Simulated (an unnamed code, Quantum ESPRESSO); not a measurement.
# Screening and band shifts of 1T-CaClI, 2 layers, AB stacking, part 4 of 7

How does 1T-CaClI, 2 layers, AB stacking respond to a gate-like field without added charge?

Quantum ESPRESSO 7.5; plane-wave DFT, PBE, GBRV ultrasoft pseudopotentials; geometry and cross-check by the unnamed code with PAW datasets.

So far. Step 5 (Bands along a path: no field): Along this path the valence top lies at Γ and the conduction bottom at M. Step 6 (Self-consistent run: field 0.1 V/Å): The dipole goes from 0.0879 to 0.1638 e Å, 0.7597 e Å per V/Å.

### Step 7. Electrostatic potential

Input file f1.pot.in:

```
&inputpp
  prefix = 'f1'
  outdir = './out'
  filplot = 'f1.pot.dat'
  plot_num = 11
/
```

Started as:

```
> OMP_NUM_THREADS=1 mpirun -n 4 pp.x -in f1.pot.in > f1.pot.out
```

Read from the output:

```
slope of the potential above                                          : 0.1000 eV/Å
upper vacuum line continued to the top atoms, over the valence top    : 5.804 eV
slope of the potential below                                          : 0.09998 eV/Å
lower vacuum line continued to the bottom atoms, over the valence top : 6.739 eV
```

The slope in the vacuum is 0.100 eV/Å for an applied 0.10 V/Å, as it should be.

### Step 8. Ground state: field 0.2 V/Å

Input file f2.in:

```
&control
  prefix = 'f2'
  outdir = './out'
  pseudo_dir = './pseudo'
  calculation = 'scf'
  tprnfor = .true.
  tefield = .true.
  dipfield = .true.
/
&system
  ibrav = 0
  nat = 6
  ntyp = 3
  ecutwfc = 40
  ecutrho = 200
  occupations = 'smearing'
  smearing = 'fd'
  degauss = 0.004
  edir = 3
  emaxpos = 0.97
  eopreg = 0.04
  eamp = 0.00388938
/
&electrons
  conv_thr = 1e-09
  mixing_beta = 0.4
  electron_maxstep = 120
  mixing_mode = 'plain'
  startingpot = 'file'
/
ATOMIC_SPECIES
  I   126.9045  i_pbe_v1.uspp.F.UPF
  Ca  40.0780  ca_pbe_v1.uspp.F.UPF
  Cl  35.4500  cl_pbe_v1.4.uspp.F.UPF
CELL_PARAMETERS angstrom
  4.25924098959971 0.00000000000000 0.00000000000000
  -2.12962049479986 3.68861089783332 -0.00000000000000
  0.00000000000000 -0.00000000000000 26.69550169150000
ATOMIC_POSITIONS crystal
  I   0.666666666667 0.333333333333 0.322306698796
  Ca  -0.000000000000 -0.000000000000 0.393078157437
  Cl  0.333333333333 0.666666666667 0.441166258841
  I   0.000000000000 -0.000000000000 0.559586118880
  Ca  0.333333333333 0.666666666667 0.630134656969
  Cl  0.666666666667 0.333333333333 0.678841045977
K_POINTS automatic
  6 6 1 0 0 0
```

Started as:

```
> cp -r out/f0.save out/f2.save
> OMP_NUM_THREADS=1 mpirun -n 4 pw.x -nk 2 -in f2.in > f2.out
```

Output:

```text
[banner, memory and clock lines left out]
Program PWSCF v.7.5 starts
[...]
number of electrons       =        48.00
     number of Kohn-Sham states=           29
     kinetic-energy cutoff     =      40.0000  Ry
     charge density cutoff     =     200.0000  Ry
[...]
number of k points=    20  Fermi-Dirac smearing, width (Ry)=  0.0040
[...]
Dense  grid:   134915 G-vectors     FFT dimensions: (  40,  40, 240)
[...]
The initial density is read from file :
[...]
negative rho (up, down):  2.956E-02 0.000E+00
[...]
Starting wfcs are   36 randomized atomic wfcs
[...]
negative rho (up, down):  2.960E-02 0.000E+00
[...]
estimated scf accuracy    <       0.01469210 Ry
[...]
negative rho (up, down):  2.963E-02 0.000E+00
[...]
estimated scf accuracy    <       0.00767816 Ry
[...]
negative rho (up, down):  2.965E-02 0.000E+00
[...]
estimated scf accuracy    <       0.00005273 Ry
[...]
negative rho (up, down):  2.962E-02 0.000E+00
[...]
estimated scf accuracy    <       0.00000957 Ry
[...]
negative rho (up, down):  2.959E-02 0.000E+00
[...]
estimated scf accuracy    <       0.00000120 Ry
[...]
negative rho (up, down):  2.958E-02 0.000E+00
[...]
estimated scf accuracy    <       0.00000010 Ry
[...]
negative rho (up, down):  2.956E-02 0.000E+00
[...]
estimated scf accuracy    <       0.00000003 Ry
[...]
negative rho (up, down):  2.956E-02 0.000E+00
[...]
estimated scf accuracy    <          1.2E-09 Ry
[...]
negative rho (up, down):  2.956E-02 0.000E+00
[...]
estimated scf accuracy    <          1.8E-09 Ry
[...]
negative rho (up, down):  2.956E-02 0.000E+00
[...]
Computed dipole along edir(3) :
        Dipole                0.4530 Ry au,          1.1515 Debye
        Dipole field          0.0020 Ry au,
        E field amplitude [Ha a.u.]:  3.8894E-03
        Potential amp.        0.1819 Ry
        Total length         48.4293 bohr
[...]
the Fermi energy is     0.1596 ev
!    total energy              =    -348.61776019 Ry
     estimated scf accuracy    <          7.1E-11 Ry
     smearing contrib. (-TS)   =      -0.00000000 Ry
     internal energy E=F+TS    =    -348.61776019 Ry
[...]
one-electron contribution =   -1437.50669694 Ry
     hartree contribution      =     723.87311795 Ry
     xc contribution           =    -139.71413919 Ry
     ewald contribution        =     504.73257076 Ry
     electric field correction =      -0.00261277 Ry
     convergence has been achieved in  10 iterations
     negative rho (up, down):  2.956E-02 0.000E+00
[...]
Total force =     0.008773     Total SCF correction =     0.000024
[...]
```

This step gave:

| Quantity | Value |
| --- | --- |
| free energy | -4743.1863 eV |
| Fermi energy | 0.1596 eV |
| dipole along the normal | 0.2397 e·Å |
| valence top, on the run's zero | -1.809 eV |
| conduction bottom, on the run's zero | 1.927 eV |
| gap by band count | 3.735 eV |

The dipole goes from 0.0879 to 0.2397 e Å, 0.7593 e Å per V/Å.

### Step 9. Electrostatic potential

Input file f2.pot.in:

```
&inputpp
  prefix = 'f2'
  outdir = './out'
  filplot = 'f2.pot.dat'
  plot_num = 11
/
```

Started as:

```
> OMP_NUM_THREADS=1 mpirun -n 4 pp.x -in f2.pot.in > f2.pot.out
```

Read from the output:

| Property | Result |
| --- | --- |
| slope of the potential above | 0.2000 eV/Å |
| upper vacuum line continued to the top atoms, over the valence top | 5.996 eV |
| slope of the potential below | 0.2000 eV/Å |
| lower vacuum line continued to the bottom atoms, over the valence top | 6.853 eV |

The slope in the vacuum is 0.200 eV/Å for an applied 0.20 V/Å, as it should be.

### Step 10. Band structure: field 0.2 V/Å

Input file f2.bands.in:

```
&control
  prefix = 'f2.bands'
  outdir = './out'
  pseudo_dir = './pseudo'
  calculation = 'bands'
  tefield = .true.
  dipfield = .true.
/
&system
  ibrav = 0
  nat = 6
  ntyp = 3
  ecutwfc = 40
  ecutrho = 200
  occupations = 'smearing'
  smearing = 'fd'
  degauss = 0.004
  edir = 3
  emaxpos = 0.97
  eopreg = 0.04
  eamp = 0.00388938
  nbnd = 30
/
&electrons
  conv_thr = 1e-07
  mixing_beta = 0.4
  electron_maxstep = 120
  mixing_mode = 'local-TF'
/
ATOMIC_SPECIES
  I   126.9045  i_pbe_v1.uspp.F.UPF
  Ca  40.0780  ca_pbe_v1.uspp.F.UPF
  Cl  35.4500  cl_pbe_v1.4.uspp.F.UPF
CELL_PARAMETERS angstrom
  4.25924098959971 0.00000000000000 0.00000000000000
  -2.12962049479986 3.68861089783332 -0.00000000000000
  0.00000000000000 -0.00000000000000 26.69550169150000
ATOMIC_POSITIONS crystal
  I   0.666666666667 0.333333333333 0.322306698796
  Ca  -0.000000000000 -0.000000000000 0.393078157437
  Cl  0.333333333333 0.666666666667 0.441166258841
  I   0.000000000000 -0.000000000000 0.559586118880
  Ca  0.333333333333 0.666666666667 0.630134656969
  Cl  0.666666666667 0.333333333333 0.678841045977
K_POINTS crystal_b
4
  0.0000000000 0.0000000000 0.0000000000 14
  0.5000000000 0.0000000000 0.0000000000 14
  0.3333333333 0.3333333333 0.0000000000 14
  0.0000000000 0.0000000000 0.0000000000 1
```

Started as:

```
> cp -r out/f2.save out/f2.bands.save
> cp out/f2.xml out/f2.bands.xml
> OMP_NUM_THREADS=1 mpirun -n 4 pw.x -nk 4 -in f2.bands.in > f2.bands.out
```

Output:

```text
[banner, memory and clock lines left out]
Program PWSCF v.7.5 starts
[citation notice left out]

[...]
bravais-lattice index     =            0
     lattice parameter (alat)  =       8.0488  a.u.
     unit-cell volume          =    2830.2822 (a.u.)^3
     number of atoms/cell      =            6
     number of atomic types    =            3
     number of electrons       =        48.00
     number of Kohn-Sham states=           30
     kinetic-energy cutoff     =      40.0000  Ry
     charge density cutoff     =     200.0000  Ry
     Exchange-correlation=  SLA  PW   PBX  PBC
                           (   1   4   3   4   0   0   0)

[...]
PseudoPot. # 1 for I  read from file:
     ./pseudo/i_pbe_v1.uspp.F.UPF
     Pseudo is Ultrasoft + core correction, Zval =  7.0
     Generated by new atomic code, or converted to UPF format
     Using radial grid of  893 points,  6 beta functions with:
                l(1) =   0
                l(2) =   0
                l(3) =   1
                l(4) =   1
                l(5) =   2
                l(6) =   2
     Q(r) pseudized with  8 coefficients,  rinner =    1.500   1.500   1.500
                                                       1.500   1.500

     PseudoPot. # 2 for Ca read from file:
     ./pseudo/ca_pbe_v1.uspp.F.UPF
     Pseudo is Ultrasoft + core correction, Zval = 10.0
     Generated by new atomic code, or converted to UPF format
     Using radial grid of  845 points,  6 beta functions with:
                l(1) =   0
                l(2) =   0
                l(3) =   1
                l(4) =   1
                l(5) =   2
                l(6) =   2
     Q(r) pseudized with  8 coefficients,  rinner =    1.500   1.500   1.500
                                                       1.500   1.500

     PseudoPot. # 3 for Cl read from file:
     ./pseudo/cl_pbe_v1.4.uspp.F.UPF
     Pseudo is Ultrasoft + core correction, Zval =  7.0
     Generated by new atomic code, or converted to UPF format
     Using radial grid of  909 points,  6 beta functions with:
                l(1) =   0
                l(2) =   0
                l(3) =   1
                l(4) =   1
                l(5) =   2
                l(6) =   2
     Q(r) pseudized with  8 coefficients,  rinner =    1.300   1.300   1.300
                                                       1.300   1.300

     atomic species   valence    mass     pseudopotential
     I                 7.00   126.90450     I ( 1.00)
     Ca               10.00    40.07800     Ca( 1.00)
     Cl                7.00    35.45000     Cl( 1.00)

     No symmetry found

[...]
number of k points=    43  Fermi-Dirac smearing, width (Ry)=  0.0040
[...]
Dense  grid:   134915 G-vectors     FFT dimensions: (  40,  40, 240)

     Smooth grid:    96683 G-vectors     FFT dimensions: (  36,  36, 216)

     Check: negative core charge=   -0.000002

     The potential is recalculated from file :
     ./out/f2.bands.save/charge-density

     negative rho (up, down):  2.956E-02 0.000E+00

     Adding external electric field

     Computed dipole along edir(3) :
        Dipole                0.4530 Ry au,          1.1515 Debye
        Dipole field          0.0020 Ry au,

        E field amplitude [Ha a.u.]:  3.8894E-03
        Potential amp.        0.1819 Ry
        Total length         48.4293 bohr

     Starting wfcs are   36 randomized atomic wfcs

     Band Structure Calculation
     Davidson diagonalization with overlap

     ethr =  2.08E-10,  avg # of iterations = 63.2

     End of band structure calculation

          k = 0.0000 0.0000 0.0000 ( 12059 PWs)   bands (ev):

   -41.6915 -41.5243 -22.7340 -22.6770 -22.6770 -22.5682 -22.5108 -22.5108
   -16.1104 -16.0113 -13.1204 -12.9191  -4.9336  -4.5844  -4.3590  -4.3590
    -4.2667  -4.2667  -3.1517  -2.6248  -2.0105  -2.0105  -1.8087  -1.8087
     2.4650   2.6988   2.7230   2.7230   2.8794   2.8794

          k = 0.0357 0.0206 0.0000 ( 12008 PWs)   bands (ev):

   -41.6915 -41.5242 -22.7338 -22.6780 -22.6772 -22.5679 -22.5118 -22.5110
   -16.1088 -16.0096 -13.1170 -12.9156  -4.9278  -4.5827  -4.3697  -4.3594
    -4.2794  -4.2671  -3.1399  -2.6273  -2.0462  -2.0188  -1.8452  -1.8170
     2.4885   2.6913   2.7370   2.7462   2.8519   2.8937

[...]
```

This step gave:

```
conduction bottom, on the run's zero : 1.926 eV
```

Band numbers count within the set of bands kept for display. Electronic bands along the path, in eV, zero at the highest filled level of the SCF mesh; v1 is the highest filled band, c1 the lowest empty one:

```
  point     v4     v3     v2     v1    c1    c2    c3    c4
      Γ  -0.20  -0.20   0.00   0.00  4.27  4.51  4.53  4.53
halfway  -1.01  -0.80  -0.50  -0.30  4.07  4.24  4.86  5.05
      M  -1.17  -0.91  -0.74  -0.55  3.74  3.99  5.37  5.46
halfway  -1.18  -1.08  -0.98  -0.87  4.12  4.37  5.11  5.27
      K  -1.49  -1.35  -1.12  -0.96  4.61  4.83  4.86  5.08
halfway  -1.01  -0.86  -0.68  -0.51  4.29  4.46  4.64  4.84
      Γ  -0.20  -0.20   0.00   0.00  4.27  4.51  4.53  4.53
```

Upper empty bands that drop with the field can be states of the vacuum, held by the sawtooth; they depend on the cell's width.

Along this path the valence top lies at Γ and the conduction bottom at M.

### Step 11. SCF with pw.x: field 0.3 V/Å

f3.in, as its differences from the input of step 8:

```diff
@@ -1,3 +1,3 @@
 &control
-  prefix = 'f2'
+  prefix = 'f3'
   outdir = './out'
@@ -21,3 +21,3 @@
   eopreg = 0.04
-  eamp = 0.00388938
+  eamp = 0.00583407
 /
```

Started as:

```
> cp -r out/f0.save out/f3.save
> OMP_NUM_THREADS=1 mpirun -n 4 pw.x -nk 2 -in f3.in > f3.out
```

Output:

```text
[banner, memory and clock lines left out]
Program PWSCF v.7.5 starts
[...]
number of electrons       =        48.00
     number of Kohn-Sham states=           29
     kinetic-energy cutoff     =      40.0000  Ry
     charge density cutoff     =     200.0000  Ry
[...]
number of k points=    20  Fermi-Dirac smearing, width (Ry)=  0.0040
[...]
Dense  grid:   134915 G-vectors     FFT dimensions: (  40,  40, 240)
[...]
The initial density is read from file :
[...]
negative rho (up, down):  2.956E-02 0.000E+00
[...]
Starting wfcs are   36 randomized atomic wfcs
[...]
negative rho (up, down):  2.958E-02 0.000E+00
[...]
estimated scf accuracy    <       0.03284819 Ry
[...]
negative rho (up, down):  2.963E-02 0.000E+00
[...]
estimated scf accuracy    <       0.01721161 Ry
[...]
negative rho (up, down):  2.965E-02 0.000E+00
[...]
estimated scf accuracy    <       0.00010868 Ry
[...]
negative rho (up, down):  2.963E-02 0.000E+00
[...]
estimated scf accuracy    <       0.00002209 Ry
[...]
negative rho (up, down):  2.961E-02 0.000E+00
[...]
estimated scf accuracy    <       0.00000243 Ry
[...]
negative rho (up, down):  2.959E-02 0.000E+00
[...]
estimated scf accuracy    <       0.00000028 Ry
[...]
negative rho (up, down):  2.957E-02 0.000E+00
[...]
estimated scf accuracy    <       0.00000003 Ry
[...]
negative rho (up, down):  2.956E-02 0.000E+00
[...]
estimated scf accuracy    <          5.5E-09 Ry
[...]
negative rho (up, down):  2.956E-02 0.000E+00
[...]
Computed dipole along edir(3) :
        Dipole                0.5967 Ry au,          1.5166 Debye
        Dipole field          0.0026 Ry au,
        E field amplitude [Ha a.u.]:  5.8341E-03
        Potential amp.        0.3085 Ry
        Total length         48.4293 bohr
[...]
the Fermi energy is     0.1628 ev
!    total energy              =    -348.61980126 Ry
     estimated scf accuracy    <          3.7E-10 Ry
     smearing contrib. (-TS)   =      -0.00000000 Ry
     internal energy E=F+TS    =    -348.61980126 Ry
[...]
one-electron contribution =   -1437.43431157 Ry
     hartree contribution      =     723.80092129 Ry
     xc contribution           =    -139.71360041 Ry
     ewald contribution        =     504.73257076 Ry
     electric field correction =      -0.00538134 Ry
     convergence has been achieved in   9 iterations
     negative rho (up, down):  2.956E-02 0.000E+00
[...]
Total force =     0.012116     Total SCF correction =     0.000072
[...]
```

This step gave:

* free energy: -4743.2140 eV
* Fermi energy: 0.1628 eV
* dipole along the normal: 0.3157 e·Å
* valence top, on the run's zero: -1.920 eV
* conduction bottom, on the run's zero: 1.962 eV
* gap by band count: 3.882 eV

The dipole goes from 0.0879 to 0.3157 e Å, 0.7596 e Å per V/Å.

### Step 12. Electrostatic potential

Input file f3.pot.in:

```
&inputpp
  prefix = 'f3'
  outdir = './out'
  filplot = 'f3.pot.dat'
  plot_num = 11
/
```

Started as:

```
> OMP_NUM_THREADS=1 mpirun -n 4 pp.x -in f3.pot.in > f3.pot.out
```

Numbers from this step:

| Property | Result |
| --- | --- |
| slope of the potential above | 0.3000 eV/Å |
| upper vacuum line continued to the top atoms, over the valence top | 6.174 eV |
| slope of the potential below | 0.3000 eV/Å |
| lower vacuum line continued to the bottom atoms, over the valence top | 6.955 eV |

The slope in the vacuum is 0.300 eV/Å for an applied 0.30 V/Å, as it should be.

Each curve counts from the valence top of its own run.

The potential energy (potential at 0 V/Å) oscillates, so the rows of the table below give means over windows of 2 Å about each position, cut where the curve ends. Its maxima inside the range that stand out by 2 % of the span (Å: eV): 9.6: 0.0205, 11.1: -3.20, 13.2: 5.55, 15.9: -0.587, 17.5: -3.55. Its minima: 8.7: -9.46, 10.5: -7.25, 11.7: -7.18, 15.0: -10.0, 16.8: -7.84, 18.0: -7.62.

The runs together. The potential energy by z; means over each step:

```
z (Å)  potential at 0 V/Å (eV)  potential at 0.1 V/Å (eV)  potential at 0.2 V/Å (eV)  potential at 0.3 V/Å (eV)
    0                     6.59                       5.96                       5.32                       4.68
    2                     6.63                       6.08                       5.53                       4.97
    4                     6.63                       6.28                       5.93                       5.57
    6                     6.56                       6.41                       6.26                       6.10
    8                    -1.73                      -1.75                      -1.77                      -1.80
   10                    -3.84                      -3.83                      -3.81                      -3.80
   12                    -1.54                      -1.46                      -1.39                      -1.32
   14                   0.0802                      0.252                      0.423                      0.579
   16                    -4.95                      -4.74                      -4.53                      -4.33
   18                    -3.76                      -3.49                      -3.22                      -2.97
   20                     5.35                       5.74                       6.12                       6.49
   22                     5.61                       6.19                       6.77                       7.34
   24                     5.61                       6.39                       7.17                       7.94
   26                     5.76                       6.46                       7.17                       7.86
```

[end of part 4 of 7]

[Logs are printed without paths, hosts, clocks, repeated set-up lines and the standing remarks that a program may print on its own settings, such as how far it seeks lower states.]

[Hosts, paths, dates, database ids (printed as entryN), source tags and the programs' standing remarks are cut or masked in the printed files.]

[Maps of the electrostatic potential energy from the unnamed code leave out the sawtooth potential of an applied field or a dipole correction, so their vacuum need not be flat; planar profiles and work functions include it.]
